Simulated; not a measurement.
Input (CCSD(T)/def2-SVP):

Input for the program:
```yaml
crystal:
  periodic: [false, false, false]
  atoms:
    - {symbol: Cl, position_ang: [-0.54221995, -1.76617131, 0.01326095]}
    - {symbol: Ge, position_ang: [0.51640954, 0.00111244, -0.00070279]}
    - {symbol: Cl, position_ang: [-0.54985823, 1.76381879, -0.01177471]}
    - {symbol: H, position_ang: [2.04022379, 0.00439500, -0.00277659]}
basis:
  gaussian:
    orbitals: def2-SVP
total_charge: 1
magnetization: {spin_polarized: false}
correlation: {method: ccsd_t, electrons: outside_noble_gas}
```

End of the output:

```
integrals: 0.05 GiB planned
684 factors; integrals over basis functions are off by at most 1.4e-3 eV
mean field: 0.29 GiB planned
mean field evaluation 1: about -81473.1551 eV, gradient 2.5e1 eV
mean field evaluation 2: about -81473.1761 eV, gradient 2.5e1 eV
mean field evaluation 4: about -81475.3072 eV, gradient 2.3e0 eV
mean field evaluation 8: about -81475.3268 eV, gradient 2.8e-4 eV
mean field evaluation 16: about -81475.3030 eV, gradient 1.7e-1 eV
mean field -81475.32678130 eV, -2994.1630332528 hartree, gradient 6.6e-6 eV, S^2 0.000000; 0 other end points of the search recorded, 0 dependent functions left out
24 core orbitals not correlated
reference -81475.32678130 eV, -2994.1630332528 hartree; 9, 9 occupied and 40, 40 virtual orbitals, 684 factors
second order -9.33627802 eV of doubles, -0.00000000 eV of singles
coupled cluster: 0.11 GiB planned
cycle   1  -9.93940196 eV  change   -6.0e-1 eV  update   7.8e-2
cycle   2  -10.17712493 eV  change   -2.4e-1 eV  update   2.4e-2
cycle   3  -10.23612673 eV  change   -5.9e-2 eV  update   1.5e-2
cycle   4  -10.23116779 eV  change    5.0e-3 eV  update   4.5e-3
cycle   5  -10.22959908 eV  change    1.6e-3 eV  update   1.4e-3
cycle   6  -10.22963242 eV  change   -3.3e-5 eV  update   4.2e-4
cycle   7  -10.22967320 eV  change   -4.1e-5 eV  update   1.2e-4
cycle   8  -10.22971379 eV  change   -4.1e-5 eV  update   3.3e-5
cycle   9  -10.22971222 eV  change    1.6e-6 eV  update   1.1e-5
perturbative correction -0.28715282 eV, -0.0105526714 hartree
Total energy: -81485.84364634 eV, -2994.5495209143 hartree
```
